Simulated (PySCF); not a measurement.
Gas-phase reaction: HPO2 + O → PO + HO2

Method: PySCF energies plus ideal-gas RRHO corrections (1 bar). † marks an energy on the PBE0/def2-TZVP geometry and frequencies; other levels use their own. MP2 and CCSD(T) freeze the core. 6-31G* has spherical d functions here. Open shells (unrestricted): O (multiplicity 3), PO (multiplicity 2), HO2 (multiplicity 2); the rest are closed-shell singlets. Spin-orbit splitting is ignored; it lowers the true energy and changes the entropy of O, PO. B3LYP is the form with VWN-RPA correlation. HPO2: computed as isolated molecules; such fragments, hydroxides, amides, oligomers or adducts are transient or little studied in the gas. MP2 isn't extrapolated to the basis-set limit. CCSD(T) isn't extrapolated to the basis-set limit.

| level | ΔH°(298 K), kJ |
|---|---|
| B3LYP/6-31G* | 141 |
| B3LYP/def2-TZVP† | … |
| CCSD(T)/def2-TZVPP† | 201 |
| HF/6-31G* | … |
| MP2/def2-TZVPP† | 222 |
| PBE/def2-TZVP† | 126 |
| PBE0/def2-QZVP† | 174 |
| PBE0/def2-TZVP | … |
| r2SCAN/def2-TZVP† | 168 |
| ωB97M-V/def2-TZVP† | … |
| ωB97X-V/def2-TZVP† | 175 |

Complete the blanks.


- B3LYP/def2-TZVP†, ΔH°(298 K), kJ: 166
- HF/6-31G*, ΔH°(298 K), kJ: 305
- PBE0/def2-TZVP, ΔH°(298 K), kJ: 173
- ωB97M-V/def2-TZVP†, ΔH°(298 K), kJ: 191
